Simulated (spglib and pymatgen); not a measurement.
Space group P-31c (No. 163); a = b = 6.3923 Å, c = 13.8450 Å, α = β = 90.00°, γ = 120.00°

| atom | site | symmetry | x | y | z |
|---|---|---|---|---|---|
| Ga | 2a | 3.2 | 0.0000 | 0.0000 | 0.2500 |
| Ag | 2d | 3.2 | 0.6667 | 0.3333 | 0.2500 |
| P | 4f | 3.. | 0.3333 | 0.6667 | 0.1698 |
| Se | 12i | 1 | 0.0197 | 0.3205 | 0.3737 |

**Question.** Do the factor-group analysis of the Γ-point phonons.

**Answer.** Point group -3m, 20 atoms in the primitive cell, 60 modes. Γ = 4A1g + 6A2g + 10Eg + 4A1u + 6A2u + 10Eu. Acoustic: A2u + Eu. IR active: 5A2u + 9Eu. Raman active: 4A1g + 10Eg. Silent: 6A2g + 4A1u. (Labels as in phonopy's character tables, standard setting.)

Structure: Materials Project mp-7008, relaxed with DFT. By spglib and pymatgen, symprec 0.01 Å.
